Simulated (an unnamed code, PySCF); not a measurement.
Complex: AsH3 (SMILES [AsH3]) (first 4 atoms) with CH3Br (SMILES CBr); geometry from B3LYP-D3(BJ)/def2-TZVP.
(charge 0, multiplicity 1):
```tsv
atom	x (Å)	y (Å)	z (Å)
As	-0.1620	0.1763	-0.3154
H	-1.2008	-0.9181	-0.5151
H	0.9645	-0.8307	-0.1322
H	0.0980	0.2975	-1.8149
C	-0.9192	1.0379	3.4766
Br	-0.7589	-0.9028	3.2658
H	-0.7540	1.4808	2.5005
H	-0.1647	1.3525	4.1890
H	-1.9182	1.2451	3.8436
```

Basis-set superposition error: the interaction energy with monomers in their own basis, and in the dimer's basis (counterpoise).

Run with the unnamed code; PySCF for 6-31G* rows, M06-2X.

```csv
level,uncorrected (kJ/mol),counterpoise (kJ/mol),difference
SVWN5/def2-TZVPPD,-14.2,-13.5,0.7
PBE/def2-TZVPPD,-4.8,-4.1,0.6
PBE0/def2-TZVPPD,-4.6,-4.0,0.6
M06-2X/def2-TZVPPD,-9.2,-8.6,0.6
wB97X-V/def2-TZVPPD,-8.9,-8.4,0.6
B2PLYP/def2-TZVPPD,-4.1,-3.2,1.0
MP2/6-31G*,-7.1,-3.3,3.8
SCS-MP2/aug-cc-pVDZ,-9.1,-4.8,4.2
CCSD/aug-cc-pVDZ,-8.9,-4.8,4.1
CCSD(T)/aug-cc-pVDZ,-10.4,-6.1,4.4
```

The error is largest for CCSD(T)/aug-cc-pVDZ (4.4 kJ/mol) and smallest for wB97X-V/def2-TZVPPD (0.6 kJ/mol).
